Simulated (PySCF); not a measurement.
Gas-phase reaction: 3 SiH2Br2 = SiBr4 + 2 SiH3Br

Energies from PySCF (xtb for GFN2), thermal terms from the rigid-rotor harmonic-oscillator model, ideal gas at 1 bar. The comparison is the NASA 1993 polynomial table, which mixes measured and estimated data. † marks an energy on the PBE0/def2-TZVP geometry and frequencies; other levels use their own. MP2 freezes the core. 6-31G* has spherical d functions here. All species are closed-shell singlets. B3LYP is the form with VWN-RPA correlation. Br: all electrons, no relativistic terms. For this reaction the table lies outside the span of B3LYP, M06-2X, MP2, PBE0, r2SCAN, ωB97M-V, ωB97X-V in their largest bases here; which side is off was not settled. MP2 isn't extrapolated to the basis-set limit. The table's entry may be an old estimate for SiH2Br2, SiBr4, SiH3Br (not checked at source).

```tsv
level	ΔH°(298 K), kJ
table	-0.8
B3LYP/6-31G*	___
GFN2-xTB	70.4
HF/def2-TZVP†	25.1
MP2/def2-SVP†	___
PBE/def2-TZVP†	___
```

What belongs in the gaps?


- B3LYP/6-31G*, ΔH°(298 K), kJ: 15.5
- MP2/def2-SVP†, ΔH°(298 K), kJ: 3.0
- PBE/def2-TZVP†, ΔH°(298 K), kJ: 11.1
